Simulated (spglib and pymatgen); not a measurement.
HoTl(WO₄)₂ structure problem

This cell was written in a non-standard basis with a shifted origin.

```yaml
crystal:
  lattice:
    - [-15.71084, 0.00000, 5.72294]
    - [5.44363, -5.31074, 0.00000]
    - [5.44363, 5.31074, 0.00000]
  atoms:
    - { symbol: Ho, position: [0.18005, 0.52614, 0.38464] }
    - { symbol: Ho, position: [0.68005, 0.47434, 0.43644] }
    - { symbol: O, position: [0.23936, 0.59516, 0.17568] }
    - { symbol: O, position: [0.62074, 0.40532, 0.64540] }
    - { symbol: O, position: [0.96460, 0.12407, 0.31477] }
    - { symbol: O, position: [0.30914, 0.81711, 0.91363] }
    - { symbol: O, position: [0.73936, 0.26538, 0.50546] }
    - { symbol: O, position: [0.05096, 0.99715, 0.09367] }
    - { symbol: O, position: [0.37256, 0.56173, 0.11097] }
    - { symbol: O, position: [0.46460, 0.40447, 0.03437] }
    - { symbol: O, position: [0.55096, 0.18337, 0.90745] }
    - { symbol: O, position: [0.12074, 0.73510, 0.31562] }
    - { symbol: O, position: [0.89550, 0.87641, 0.50631] }
    - { symbol: O, position: [0.48754, 0.43875, 0.71011] }
    - { symbol: O, position: [0.39550, 0.59601, 0.78671] }
    - { symbol: O, position: [0.98754, 0.79981, 0.34905] }
    - { symbol: O, position: [0.87256, 0.20067, 0.47203] }
    - { symbol: O, position: [0.80914, 0.00333, 0.72741] }
    - { symbol: Tl, position: [0.68005, 0.04708, 0.86370] }
    - { symbol: Tl, position: [0.18005, 0.95340, 0.95738] }
    - { symbol: W, position: [0.20977, 0.08964, 0.48932] }
    - { symbol: W, position: [0.15033, 0.42146, 0.82114] }
    - { symbol: W, position: [0.70977, 0.57902, 0.99994] }
    - { symbol: W, position: [0.65033, 0.91084, 0.33176] }
```

### Question
Determine the space group and list the independent atoms.

### Answer
Monoclinic, point group 2/m, Pearson symbol mS48; the primitive cell holds 24 atoms. Sites, in one of the equivalent choices of origin:

Space group C2/c (No. 15); a = 10.8873 Å, b = 10.6215 Å, c = 7.4846 Å, α = γ = 90.00°, β = 130.13°

```json
[
 {"atom": "Ho", "site": "4e", "symmetry": "2", "x": "0.0000", "y": "0.2241", "z": "0.2500"},
 {"atom": "Tl", "site": "4e", "symmetry": "2", "x": "0.0000", "y": "0.2032", "z": "0.7500"},
 {"atom": "W", "site": "8f", "symmetry": "1", "x": "0.1956", "y": "0.4947", "z": "0.2203"},
 {"atom": "O", "site": "8f", "symmetry": "1", "x": "0.3115", "y": "0.0695", "z": "0.0575"},
 {"atom": "O", "site": "8f", "symmetry": "1", "x": "0.2191", "y": "0.1569", "z": "0.6209"},
 {"atom": "O", "site": "8f", "symmetry": "1", "x": "0.0205", "y": "0.3902", "z": "0.4655"},
 {"atom": "O", "site": "8f", "symmetry": "1", "x": "0.1293", "y": "0.0851", "z": "0.1907"}
]
```

Structure: Materials Project mp-1212131, relaxed with DFT. (spglib and pymatgen; tolerance 0.01 Å.)
